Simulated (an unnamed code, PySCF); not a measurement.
Another site gives an ion 57526.20 eV lower (`O[SiH2]Br`) at the level CAM-B3LYP-D3(BJ)/def2-TZVPD (PySCF).

Computed with the unnamed code with frozen-core CCSD(T)/def2-TZVPD // CAM-B3LYP-D3(BJ)/def2-TZVPD.

Input for the unnamed code:
```yaml
crystal:
  periodic: [false, false, false]
  atoms:
    - { symbol: O, position_ang: [1.222011, 0.116456, -0.428633] }
    - { symbol: Si, position_ang: [-0.342927, -0.174393, -0.07686] }
    - { symbol: Cl, position_ang: [-1.167321, 1.379473, 0.989995] }
    - { symbol: H, position_ang: [1.864975, 0.238069, 0.273235] }
    - { symbol: H, position_ang: [-1.040412, -0.279117, -1.362303] }
    - { symbol: H, position_ang: [-0.504593, -1.373454, 0.762479] }
basis:
  gaussian: { orbitals: def2-TZVPD }
correlation:
  method: ccsd_t
```

Output:

```
Functional definition: HF
1009 factors; integrals over basis functions are off by at most 1.1e-3 eV
mean field evaluation 1: about -22452.4704 eV, gradient 3.6e1 eV
mean field evaluation 2: about -22452.5507 eV, gradient 3.6e1 eV
mean field evaluation 4: about -22454.9738 eV, gradient 2.5e0 eV
mean field evaluation 8: about -22455.0032 eV, gradient 1.7e-1 eV
mean field evaluation 16: about -22454.0401 eV, gradient 2.3e1 eV
mean field -22455.00333939 eV, -825.2061521747 hartree, gradient 2.1e-6 eV, S^2 0.000000; 0 other end points of the search recorded, 0 dependent functions left out
11 core orbitals not correlated
reference -22455.00333939 eV, -825.2061521747 hartree; 10, 10 occupied and 135, 135 virtual orbitals, 1009 factors
second order -14.82817312 eV of doubles, -0.00000000 eV of singles
cycle   1  -15.34290674 eV  change   -5.1e-1 eV  update   7.9e-2
cycle   2  -15.69599171 eV  change   -3.5e-1 eV  update   2.2e-2
cycle   3  -15.76871629 eV  change   -7.3e-2 eV  update   1.1e-2
cycle   4  -15.76078419 eV  change    7.9e-3 eV  update   2.3e-3
cycle   5  -15.76012212 eV  change    6.6e-4 eV  update   1.0e-3
cycle   6  -15.76036689 eV  change   -2.4e-4 eV  update   2.8e-4
cycle   7  -15.76024462 eV  change    1.2e-4 eV  update   1.0e-4
cycle   8  -15.76023038 eV  change    1.4e-5 eV  update   3.2e-5
cycle   9  -15.76024027 eV  change   -9.9e-6 eV  update   1.2e-5
perturbative correction -0.58236221 eV, -0.0214014164 hartree
Total energy: -22471.34594187 eV, -825.8067317384 hartree
```

Cost: very roughly 40 core-seconds.
